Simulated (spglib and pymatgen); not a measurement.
Space group Cmce (No. 64); a = 16.973 Å, b = 6.239 Å, c = 6.246 Å, α = β = γ = 90.00°

```tsv
atom	site	symmetry	x	y	z
Co	8d	2..	0.4202	0.0000	0.0000
Sn	8f	m..	0.0000	0.1631	0.1626
Sn	16g	1	0.1649	0.3118	0.3091
```

List the strongest reflections for neutron radiation (λ = 1.5401 Å).

Simulated powder pattern, neutron, λ = 1.5401 Å (kinematic, ideal powder, no thermal factors, coherent scattering alone; the 30 strongest lines at most, above 1 %, up to 2θ = 90°):

```csv
2θ (°),I/Imax (%),hkl
28.55,22,(002)
28.58,21,(020)
31.59,53,(600)
33.26,15,(511)
33.77,53,(221)
35.82,100,(312)
38.57,46,(421)
40.84,27,(022)
42.49,12,(711)
43.10,48,(602)
43.12,46,(620)
46.22,23,(113)
46.27,23,(131)
54.25,21,(821)
59.04,42,(912)
62.25,25,(241)
63.38,21,(133)
63.50,61,(314)
64.15,22,(10 2 1)
65.40,26,(441)
65.97,25,(12 0 0)
69.56,35,(533)
70.49,11,(641)
75.49,40,(733)
77.37,16,(841)
80.58,19,(12 2 2)
81.39,44,(914)
85.43,11,(352)
85.96,21,(10 4 1)
89.99,11,(13 1 3)
```

Structure: Materials Project mp-1183777, relaxed with DFT. By spglib and pymatgen, symprec 0.01 Å.
